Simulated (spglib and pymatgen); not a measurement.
# BaSrMnWO6 in F-43m

Space group F-43m (No. 216); a = 8.259 Å, b = 8.259 Å, c = 8.259 Å, α = 90.00°, β = 90.00°, γ = 90.00°

```csv
atom,site,symmetry,x,y,z
Ba,4c,-43m,0.2500,0.2500,0.2500
Sr,4d,-43m,0.7500,0.7500,0.7500
Mn,4a,-43m,0.0000,0.0000,0.0000
W,4b,-43m,0.5000,0.5000,0.5000
O,24f,2.mm,0.0000,0.0000,0.2634
```

Q: Decompose the zone-centre vibrations into irreducible representations and say which are IR or Raman active.

A: Point group -43m, 10 atoms in the primitive cell, 30 modes. Γ = A1 + E + 2T1 + 7T2. Acoustic: T2. IR active: 6T2. Raman active: A1 + E + 6T2. Silent: 2T1. (Labels as in phonopy's character tables, standard setting.)

The structure is the DFT-relaxed one (GGA, GGA+U or r2SCAN) of Materials Project entry mp-1519441. By spglib and pymatgen, symprec 0.01 Å.
